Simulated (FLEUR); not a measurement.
# Worked example: self-consistent single point of Li₂Cu₃Ge (P1, 6 atoms in the cell) in FLEUR

Level of theory: LDA (Perdew-Zunger), all-electron FLAPW (FLEUR), scalar-relativistic valence.

The input file:

Input of the input generator:

```
Li2Cu3Ge crystal
&input film=f /
2.4837298406 1.4339820920 3.9491900000
-2.4837298406 1.4339820920 3.9491900000
0.0000000000 -2.8679641841 3.9491900000
1.8897261246
1.0 1.0 1.0

6
3 0.6339560000 0.6205620000 0.6328090000
3 0.3759420000 0.3683160000 0.3758770000
29 -0.0051290000 0.5036920000 0.0075990000
29 -0.0144620000 0.0170160000 0.4936050000
29 0.5219190000 -0.0110540000 -0.0105040000
32 -0.0122260000 0.0014670000 0.0006130000

&comp jspins=1 /
&exco xctyp='pz' /
&kpt div1=4 div2=4 div3=4 gamma=t /
&end /
```

```xml
<?xml version="1.0" encoding="UTF-8" standalone="no"?>
<fleurInput fleurInputVersion="0.39">
   <comment>
      Li2Cu3Ge crystal                                                                                    
   </comment>
   <calculationSetup>
      <cutoffs Kmax="3.9" Gmax="15.6" GmaxXC="15.6" numbands="0"/>
      <scfLoop itmax="60" minDistance="0.00001" maxIterBroyd="40" imix="Anderson" alpha="0.05" precondParam="0.0" spinf="2.0"/>
      <coreElectrons ctail="T" frcor="F" kcrel="0" coretail_lmax="0"/>
      <xcFunctional name="pz" relativisticCorrections="F"/>
      <magnetism jspins="1"/>
      <soc l_soc="F" theta="0.0" phi="0.0" spav="F"/>
      <expertModes spex="0" secvar="F"/>
      <geometryOptimization l_f="T" forcealpha="1.0" forcemix="BFGS" epsdisp="0.00001" epsforce="0.00001"/>
      <ldaU l_linMix="F" mixParam="0.05" spinf="1.0"/>
   </calculationSetup>
   <cell>
      <bzIntegration valenceElectrons="49.0" mode="gauss" fermiSmearingEnergy="0.00367493">
         <kPointListSelection listName="default-1"/>
         <!-- k-points included here -->
         <xi:include xmlns:xi="http://www.w3.org/2001/XInclude" href="kpts.xml"> </xi:include>
      </bzIntegration>
      <!-- symmetry operations included here -->
      <xi:include xmlns:xi="http://www.w3.org/2001/XInclude" href="sym.xml"> </xi:include>
      <bulkLattice scale="1.0">
         <bravaisMatrix>
            <row-1>    4.6935691662304135     2.7098334214609605     7.4628875140090738</row-1>
            <row-2>   -4.6935691662304135     2.7098334214609605     7.4628875140090738</row-2>
            <row-3>    0.0000000000000000    -5.4196668431108934     7.4628875140090738</row-3>
         </bravaisMatrix>
      </bulkLattice>
   </cell>
   <atomSpecies>
      <species name="Lithium (Li)" element="Li" atomicNumber="3">
         <mtSphere radius="2.68" gridPoints="925" logIncrement="0.011"/>
         <atomicCutoffs lmax="10" lnonsphr="8"/>
         <electronConfig flipSpins="F">
            <coreConfig>(1s1/2)</coreConfig>
            <valenceConfig>(2s1/2)</valenceConfig>
            <stateOccupation state="(2s1/2)" spinUp="0.5" spinDown="0.5"/>
         </electronConfig>
         <energyParameters s="2" p="2" d="3" f="4"/>
      </species>
      <species name="Copper (Cu)" element="Cu" atomicNumber="29">
         <mtSphere radius="2.06" gridPoints="711" logIncrement="0.017"/>
         <atomicCutoffs lmax="8" lnonsphr="6"/>
         <electronConfig flipSpins="F">
            <coreConfig>(1s1/2) (2s1/2) (2p1/2) (2p3/2) (3s1/2) (3p1/2) (3p3/2)</coreConfig>
            <valenceConfig>(4s1/2) (3d3/2) (3d5/2)</valenceConfig>
            <stateOccupation state="(4s1/2)" spinUp="0.5" spinDown="0.5"/>
         </electronConfig>
         <energyParameters s="4" p="4" d="3" f="4"/>
         <lo type="HELO" l="2" n="4" eDeriv="0"/>
      </species>
      <species name="Germanium (Ge)" element="Ge" atomicNumber="32">
         <mtSphere radius="2.06" gridPoints="711" logIncrement="0.017"/>
         <atomicCutoffs lmax="8" lnonsphr="6"/>
         <electronConfig flipSpins="F">
            <coreConfig>(1s1/2) (2s1/2) (2p1/2) (2p3/2) (3s1/2) (3p1/2) (3p3/2)</coreConfig>
            <valenceConfig>(4s1/2) (3d3/2) (3d5/2) (4p1/2) (4p3/2)</valenceConfig>
            <stateOccupation state="(4p1/2)" spinUp="0.3333333333333" spinDown="0.3333333333333"/>
            <stateOccupation state="(4p3/2)" spinUp="0.6666666666667" spinDown="0.6666666666667"/>
         </electronConfig>
         <energyParameters s="4" p="4" d="3" f="4"/>
         <lo type="HELO" l="2" n="4" eDeriv="0"/>
      </species>
   </atomSpecies>
   <atomGroups>
      <atomGroup species="Lithium (Li)">
         <relPos label="                   1">-.3660440000 -.3794380000 -.3671910000</relPos>
         <force calculate="T" relaxXYZ="TTT"/>
      </atomGroup>
      <atomGroup species="Lithium (Li)">
         <relPos label="                   2">.3759420000 .3683160000 .3758770000</relPos>
         <force calculate="T" relaxXYZ="TTT"/>
      </atomGroup>
      <atomGroup species="Copper (Cu)">
         <relPos label="                   3">-.0051290000 -.4963080000 .0075990000</relPos>
         <force calculate="T" relaxXYZ="TTT"/>
      </atomGroup>
      <atomGroup species="Copper (Cu)">
         <relPos label="                   4">-.0144620000 .0170160000 .4936050000</relPos>
         <force calculate="T" relaxXYZ="TTT"/>
      </atomGroup>
      <atomGroup species="Copper (Cu)">
         <relPos label="                   5">-.4780810000 -.0110540000 -.0105040000</relPos>
         <force calculate="T" relaxXYZ="TTT"/>
      </atomGroup>
      <atomGroup species="Germanium (Ge)">
         <relPos label="                   6">-.0122260000 .0014670000 .0006130000</relPos>
         <force calculate="T" relaxXYZ="TTT"/>
      </atomGroup>
   </atomGroups>
   <output dos="F" band="F" slice="F">
      <checks vchk="F" cdinf="F"/>
      <bandDOS minEnergy="-.5*Htr" maxEnergy="0.5*Htr" sigma="0.015" storeEVData="T"/>
      <vacuumDOS vacdos="F" integ="F" star="F" nstars="0" locx1="0.0" locy1="0.0" locx2="0.0" locy2="0.0" nstm="0" tworkf="0.0"/>
      <unfoldingBand unfoldBand="F" supercellX="1" supercellY="1" supercellZ="1"/>
      <plotting iplot="0" polar="F">
         <plot TwoD="T" vec1="  1.0  0.0  0.0" vec2="  0.0  1.0  0.0" vec3="  0.0  0.0  1.0" zero="  0.0  0.0  0.0" file="plot"/>
      </plotting>
      <chargeDensitySlicing numkpt="0" minEigenval="0.0" maxEigenval="0.0" nnne="0" pallst="F"/>
      <specialOutput eonly="F"/>
      <magneticCircularDichroism mcd="F" energyLo="-10.0" energyUp="0.0"/>
   </output>
  <!-- We include the file relax.xml here to enable relaxations (see documentation) -->
  <xi:include xmlns:xi="http://www.w3.org/2001/XInclude" href="relax.xml"> <xi:fallback/> </xi:include>
</fleurInput>
```

Log, with long lists cut:

```
      Welcome to FLEUR        (www.flapw.de)
      MaX-Release 8.1          (www.max-centre.eu)

 ========== k-point set info ==========
 Selected k-point list: default-1
 k-point list type: mesh
 4 x 4 x 4
 Number of k points: 36

 ------------Calculation Setup---------------------------
           1           2           3           4           6           9          12          18          36
 Number of basis functions:          608
 Iteration:     1   Distance:      36.84682622 me/bohr^3
 Iteration:     2   Distance:      21.07173192 me/bohr^3
 Iteration:     3   Distance:       6.67058791 me/bohr^3
 Iteration:     4   Distance:       5.97602505 me/bohr^3
 Iteration:     5   Distance:       2.75270598 me/bohr^3
 Iteration:     6   Distance:       1.39094211 me/bohr^3
   [... 12 lines left out ...]
 Iteration:    19   Distance:       0.00029548 me/bohr^3
 Iteration:    20   Distance:       0.00004012 me/bohr^3
 Iteration:    21   Distance:       0.00001041 me/bohr^3
 Iteration:    22   Distance:       0.00002180 me/bohr^3
 Iteration:    23   Distance:       0.00000190 me/bohr^3
 Reset of history
 Run finished successfully
 Stop message:
   Structural relaxation: new displacements generated

[file out, last iteration]
             iter=     24
          p o t e n t i a l   g e n e r a t o r
[...]
          integral of pseudo charge density inside the slab=        0.000000   0.000000
     coulomb potential in the interstitial region:
          density-coulomb potential integrals
          total density-coulomb potenti   -10882.6889456203
          density-effective potential integrals for spin  1
          total density-effective poten   -1.1247406814E+04
          charge density-energy density integrals
          total charge density-energy d   -2.7544522821E+02
 Updated energy parameters for spin:           1
  Atom    1 2s branch from -1.43 to  1.16 htr. ; e_l =  0.2506
  Atom    1 2p branch from -9.99 to  1.04 htr. ; e_l =  0.3343
  Atom    1 3d branch from -9.99 to  2.13 htr. ; e_l =  0.5210
  Atom    1 4f branch from -9.99 to  3.28 htr. ; e_l =  0.6797
  Atom    2 2s branch from -1.43 to  1.16 htr. ; e_l =  0.2531
  Atom    2 2p branch from -9.99 to  1.04 htr. ; e_l =  0.3368
  Atom    2 3d branch from -9.99 to  2.13 htr. ; e_l =  0.5239
  Atom    2 4f branch from -9.99 to  3.28 htr. ; e_l =  0.6826
  Atom    3 4s branch from -3.89 to  2.05 htr. ; e_l =  0.0232
  Atom    3 4p branch from -2.33 to  2.74 htr. ; e_l =  0.1688
  Atom    3 3d branch from -9.99 to  0.24 htr. ; e_l =  0.1008
  Atom    3 4f branch from -9.99 to  4.20 htr. ; e_l =  0.4922
  Atom    3-4d branch from  2.84 to  2.84 htr. ; e_l(l  2.8379
  Atom    4 4s branch from -3.89 to  2.05 htr. ; e_l =  0.0236
  Atom    4 4p branch from -2.33 to  2.74 htr. ; e_l =  0.1692
  Atom    4 3d branch from -9.99 to  0.24 htr. ; e_l =  0.1010
  Atom    4 4f branch from -9.99 to  4.20 htr. ; e_l =  0.4926
  Atom    4-4d branch from  2.84 to  2.84 htr. ; e_l(l  2.8381
  Atom    5 4s branch from -3.89 to  2.05 htr. ; e_l =  0.0218
  Atom    5 4p branch from -2.33 to  2.74 htr. ; e_l =  0.1673
  Atom    5 3d branch from -9.99 to  0.24 htr. ; e_l =  0.1001
  Atom    5 4f branch from -9.99 to  4.20 htr. ; e_l =  0.4907
   [... lines left out ...]
          first approx. to ef    (T=0)  :   0.212035 htr   (energy of the highest occ. eigenvalue)
          total moment                 =     0.00000
 Direct bandgap for spin            1 :    2.0069392870021130E-002  Htr
   [... lines left out ...]
          el.-nucl. inter. diff. m.t.       1984.6944662338
          Madelung term for atom type:       -12.5566626421
          el.-nucl. inter. diff. m.t.       2518.9457430346
          Madelung term for atom type:       -18.4393715735
 ---->    total energy=                    -7068.4769474653 htr
 ---->    (input%tkb*entropy) TS=              0.0000000000 htr
 ---->    free energy=                     -7068.4769474653 htr
      extrapolation for T->0
 ---->    total electron energy=           -7068.4769474653 htr
 ***** TOTAL FORCES ON ATOMS *****
 TOTAL FORCE FOR ATOM TYPE=  1  X=  0.063   Y= -0.030   Z= -8.304
                       FX_TOT=-0.001691 FY_TOT= 0.000216 FZ_TOT=-0.000570
 TOTAL FORCE FOR ATOM TYPE=  2  X=  0.036   Y= -0.020   Z=  8.359
                       FX_TOT=-0.001176 FY_TOT=-0.000154 FZ_TOT=-0.000694
 TOTAL FORCE FOR ATOM TYPE=  3  X=  2.305   Y= -1.400   Z= -3.685
                       FX_TOT= 0.009662 FY_TOT= 0.002005 FZ_TOT=-0.004788
 TOTAL FORCE FOR ATOM TYPE=  4  X= -0.148   Y= -2.668   Z=  3.703
                       FX_TOT= 0.008005 FY_TOT= 0.004302 FZ_TOT=-0.000781
 TOTAL FORCE FOR ATOM TYPE=  5  X= -2.192   Y= -1.269   Z= -3.729
                       FX_TOT=-0.019806 FY_TOT=-0.010926 FZ_TOT=-0.010020
 TOTAL FORCE FOR ATOM TYPE=  6  X= -0.064   Y= -0.032   Z= -0.076
                       FX_TOT= 0.004967 FY_TOT= 0.004486 FZ_TOT= 0.016607
```

The run converged in 23 iterations. FLEUR gives forces in its relaxation mode, with a further iteration, so its stop message speaks of a relaxation.

The starting cell comes from a database of computed structures (which also holds hypothetical and non-ambient phases and stackings), without a prior relaxation at this level. Its atoms were displaced at random from the sites of space group no. 166. Spin polarisation is off. Values depend on the basis (sphere radii, cutoffs, local orbitals), which need not be converged. Forces in this geometry exceed 1 eV/Å. The log's line on a gap gives a spacing of levels on this mesh, which the program prints for metals too.

Cost on one core of a shared machine: roughly 8 min.
